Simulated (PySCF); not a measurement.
Gas-phase reaction: 3 BF3 + 2 BO + 2 BH ⇌ 2 BF2OH + 5 BF

Computed with PySCF and rigid-rotor harmonic-oscillator thermochemistry at 1 bar. † marks an energy on the PBE0/def2-TZVP geometry and frequencies; other levels use their own. MP2 freezes the core. Open shells (unrestricted): BO (multiplicity 2); the rest are closed-shell singlets. BF2OH: computed as isolated molecules; such fragments, hydroxides, amides, oligomers or adducts are transient or little studied in the gas. MP2 isn't extrapolated to the basis-set limit; its ΔH°(298 K) is -126.8 kJ in def2-SVP and -190.2 kJ in def2-TZVPP. The harmonic model lacks anharmonicity and excited electronic states, which grow with temperature; levels with a mode under 35 cm⁻¹ are left out. Internal rotation in BF2OH is treated as a harmonic vibration of one conformer, which makes the entropy rough.

ΔH° and ΔS° at 298 K: BLYP/def2-TZVP† -205 kJ, 33 J/K; MP2/def2-TZVPP† -190 kJ, 33 J/K; PBE/def2-SVP -171 kJ, 32 J/K; PBE/def2-TZVP† -203 kJ, 33 J/K; r2SCAN/def2-TZVP† -169 kJ, 33 J/K.

Problem. With the heat capacities included, give log10 K (1 bar) at 600, 800, 1000, 1200, 2500 K from BLYP/def2-TZVP†, MP2/def2-TZVPP†, PBE/def2-SVP, PBE/def2-TZVP†, r2SCAN/def2-TZVP†.

Solution. 
| T (K) | BLYP/def2-TZVP† | MP2/def2-TZVPP† | PBE/def2-SVP | PBE/def2-TZVP† | r2SCAN/def2-TZVP† |
|---|---|---|---|---|---|
| 600 | 19.5 | 18.2 | 16.5 | 19.3 | 16.4 |
| 800 | 15.0 | 14.1 | 12.8 | 14.9 | 12.7 |
| 1000 | 12.3 | 11.6 | 10.5 | 12.2 | 10.5 |
| 1200 | 10.5 | 9.9 | 9.0 | 10.5 | 9.0 |
| 2500 | 5.9 | 5.6 | 5.1 | 5.8 | 5.1 |
